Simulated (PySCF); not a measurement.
Gas-phase reaction: i-Si4H10 + 3 H2 → 4 SiH4

Computed with PySCF and rigid-rotor harmonic-oscillator thermochemistry at 1 bar. † marks an energy on the PBE0/def2-TZVP geometry and frequencies; other levels use their own. MP2 and CCSD(T) freeze the core. All species are closed-shell singlets. MP2 isn't extrapolated to the basis-set limit. CCSD(T) isn't extrapolated to the basis-set limit.

```csv
level,"ΔH°(298 K), kJ"
CCSD(T)/def2-SVP†,-63
HF/def2-TZVP†,(withheld)
MP2/def2-SVP†,-55
MP2/def2-TZVPP†,-29
PBE/def2-SVP,-16
PBE/def2-TZVP†,(withheld)
LDA/def2-TZVP†,(withheld)
ωB97M-V/def2-TZVP†,(withheld)
ωB97X-V/def2-TZVP†,-32
```

Question: What belongs in the gaps?

Answer: 
- HF/def2-TZVP†, ΔH°(298 K), kJ: -123
- PBE/def2-TZVP†, ΔH°(298 K), kJ: 1
- LDA/def2-TZVP†, ΔH°(298 K), kJ: 6
- ωB97M-V/def2-TZVP†, ΔH°(298 K), kJ: -39
